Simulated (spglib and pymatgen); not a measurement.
**CeCoGe: a form to analyse**

```
CeCoGe
1.0
    4.25953     0.00000     0.00000
    0.00000     4.25953     0.00000
    0.00000     0.00000     6.53756
Ce Co Ge
2 2 2
Direct
  0.00000   0.50000   0.69182
  0.50000   0.00000   0.30818
  0.00000   0.00000   0.00000
  0.50000   0.50000   0.00000
  0.50000   0.00000   0.81228
  0.00000   0.50000   0.18772
```

Give the reciprocal lattice vectors (with 2π) and the volume of the Brillouin zone.

rows in 1/Å:
```
1.4751  0.0000  0.0000
0.0000  1.4751  0.0000
0.0000  0.0000  0.9611
```

Zone volume 2.091 Å⁻³.

How many irreducible k-points remain of a Γ-centred 10×10×7 mesh, with time reversal?

84 of 700.

The structure is the DFT-relaxed one (GGA, GGA+U or r2SCAN) of Materials Project entry mp-21339. (spglib and pymatgen; tolerance 0.01 Å.)
